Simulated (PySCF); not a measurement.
Gas-phase reaction: SiH2ClNH2 + SiHCl2 → NH2 + H3SiSiCl3

Computed with PySCF and rigid-rotor harmonic-oscillator thermochemistry at 1 bar. † marks an energy on the PBE0/def2-TZVP geometry and frequencies. MP2 freezes the core. Open shells (unrestricted): SiHCl2 (multiplicity 2), NH2 (multiplicity 2); the rest are closed-shell singlets. SiH2ClNH2, SiHCl2, H3SiSiCl3: computed as isolated molecules; such fragments, hydroxides, amides, oligomers or adducts are transient or little studied in the gas. MP2 isn't extrapolated to the basis-set limit; its ΔH°(298 K) is 127.3 kJ in def2-SVP and 139.5 kJ in def2-TZVPP. The harmonic model lacks anharmonicity and excited electronic states, which grow with temperature; levels with a mode under 35 cm⁻¹ are left out. Internal rotation in SiH2ClNH2, H3SiSiCl3 is treated as a harmonic vibration of one conformer, which makes the entropy rough.

```json
[
 {"level": "BLYP/def2-TZVP†", "ΔE electronic, kJ": "148", "ΔH°(298 K), kJ": "137", "ΔS°(298 K), J/K": "-19", "ΔG°(1200 K), kJ": "152"},
 {"level": "MP2/def2-SVP†", "ΔE electronic, kJ": "138", "ΔH°(298 K), kJ": "127", "ΔS°(298 K), J/K": "-19", "ΔG°(1200 K), kJ": "143"},
 {"level": "MP2/def2-TZVPP†", "ΔE electronic, kJ": "150", "ΔH°(298 K), kJ": "140", "ΔS°(298 K), J/K": "-19", "ΔG°(1200 K), kJ": "155"},
 {"level": "PBE/def2-TZVP†", "ΔE electronic, kJ": "142", "ΔH°(298 K), kJ": "131", "ΔS°(298 K), J/K": "-19", "ΔG°(1200 K), kJ": "147"},
 {"level": "r2SCAN/def2-TZVP†", "ΔE electronic, kJ": "135", "ΔH°(298 K), kJ": "124", "ΔS°(298 K), J/K": "-19", "ΔG°(1200 K), kJ": "139"},
 {"level": "ωB97M-V/def2-TZVP†", "ΔE electronic, kJ": "136", "ΔH°(298 K), kJ": "125", "ΔS°(298 K), J/K": "-19", "ΔG°(1200 K), kJ": "141"},
 {"level": "ωB97X-V/def2-TZVP†", "ΔE electronic, kJ": "129", "ΔH°(298 K), kJ": "118", "ΔS°(298 K), J/K": "-19", "ΔG°(1200 K), kJ": "134"}
]
```
ΔH° is lowest at ωB97X-V/def2-TZVP† and highest at MP2/def2-TZVPP†. No reference value is set beside these.
